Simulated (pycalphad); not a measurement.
CALPHAD calculation (pycalphad, COST 507 light-alloy database (1999)), 1 atm. The database dates from 1999; later assessments differ in places, in temperatures and in the compounds included. Phase fractions are per mole of atoms. Diffusion is slow at the low end, where real alloys seldom reach equilibrium.

Give the equilibrium state of Ti-34.5Mn (at.%) at 717 °C.

bcc, fraction 0.525, with 20.5 Mn at.%; ALPHA_TIMN, fraction 0.475, with 50.0 Mn at.%.

Give the equilibrium state of Ti-34.5Mn (at.%) at 517 °C.

ALPHA_TIMN, fraction 0.688, with 50.0 Mn at.%; hcp, fraction 0.312, with 0.31 Mn at.%.

Database names, with the compositions (at.%) that they take in these runs: ALPHA_TIMN: Ti 50 Mn 50.
